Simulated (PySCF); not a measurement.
Gas-phase reaction: H2 + 2 Cl → 2 HCl

Method: PySCF energies (xtb for GFN2) plus ideal-gas RRHO corrections (1 bar). The comparison is the NASA 1993 polynomial table, which mixes measured and estimated data. † marks an energy on the PBE0/def2-TZVP geometry and frequencies; other levels use their own. 6-31G* has spherical d functions here. Open shells (unrestricted): Cl (multiplicity 2, electronic degeneracy 6); the rest are closed-shell singlets. GFN2 has no spin-polarisation term. Spin-orbit splitting is ignored; it lowers the true energy and changes the entropy of Cl. B3LYP is the form with VWN-RPA correlation. The harmonic model lacks anharmonicity and excited electronic states, which grow with temperature; levels with a mode under 35 cm⁻¹ are left out.

ΔH° and ΔS° at 298 K: table -427 kJ, -87 J/K; B3LYP/6-31G* -372 kJ, -93 J/K; BLYP/def2-TZVP† -403 kJ, -93 J/K; GFN2-xTB -411 kJ, -94 J/K.

With the heat capacities included, give log10 K at 500, 600, 1200, 1800, 2000 K for each.


| T (K) | table | B3LYP/6-31G* | BLYP/def2-TZVP† | GFN2-xTB |
|---|---|---|---|---|
| 500 | 40.0 | 33.9 | 37.2 | 37.9 |
| 600 | 32.5 | 27.4 | 30.1 | 30.7 |
| 1200 | 13.5 | 10.9 | 12.3 | 12.6 |
| 1800 | 7.1 | 5.4 | 6.3 | 6.5 |
| 2000 | 5.8 | 4.3 | 5.1 | 5.3 |
Ten kJ in ΔG° is worth 1.04 decades in K at 500 K and 0.26 at 2000 K. Holding ΔH° and ΔS° at their 298 K values would give 6.6 (table), 4.9 (B3LYP/6-31G*), 5.7 (BLYP/def2-TZVP†) at 2000 K.
